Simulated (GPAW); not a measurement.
**Convergence study of the k-point mesh for CaF₂ (I4mm, 3 atoms in the cell)**

```
CaF2
1.0
    0.00000     2.74365     2.74365
    2.74365     0.00000     2.74365
    2.74365     2.74365     0.00000
Ca F
1 2
Direct
  0.00911   0.00911   0.99089
  0.25000   0.25000   0.25000
  0.75000   0.75000   0.75000
```

Method of the run: PBE, GPAW PAW datasets PBE (gpaw-data 1.0.1) (plane waves; GPAW).

Base settings: mode = pw; ecut = 950 eV; xc = PBE; kpts = 4 4 4; mesh shift (steps) = 0 0 0; occupations.name = fermi-dirac; occupations.width = 0.02 eV; nbands = -8; convergence.forces = 0.001 eV/Å; convergence.bands = -6.

Only quantities that move along the ladder and can be compared are tabulated.

The count of work is k-points × plane waves × bands × iterations; it is no time. Core times come from one kind of shared machine, to one figure; runs under 30 s give none.

The starting cell has typed, rounded lattice constants, without a prior relaxation at this level. Its lattice was rescaled by up to half a per cent. One atom was moved a little off its site on purpose.

Steps (kpts): 2 2 2; 3 3 3; 4 4 4; 5 5 5; 7 7 7; 9 9 9; 11 11 11; 13 13 13; 15 15 15; 18 18 18.

**Question.** What is the coarsest kpts that holds the free energy within 0.5 meV/atom of the last step, with all finer ones?

**Answer.** 3 3 3, at 0.012 of the last step's count of work; the step before is off by 11 meV/atom.

| kpts | free energy less the last step's (meV/atom) | gap on the mesh (eV) | count of work / last | core time / last (rough) |
|---|---|---|---|---|
| 2 2 2 | 10.96 | 7.182 | 0.0093 | – |
| 3 3 3 | 0.25 | 7.351 | 0.012 | – |
| 4 4 4 | 0.33 | 7.197 | 0.029 | – |
| 5 5 5 | 0.09 | 7.258 | 0.035 | 0.06 |
| 7 7 7 | 0.00 | 7.227 | 0.088 | 0.1 |
| 9 9 9 | -0.02 | 7.215 | 0.16 | 0.2 |
| 11 11 11 | -0.02 | 7.208 | 0.25 | 0.2 |
| 13 13 13 | -0.02 | 7.205 | 0.38 | 0.4 |
| 15 15 15 | -0.01 | 7.203 | 0.60 | 0.6 |
| 18 18 18 | 0.00 | 7.197 | 1.0 | 1 |

The gap on the mesh jumps up and down from mesh to mesh; it is no smooth measure of convergence.
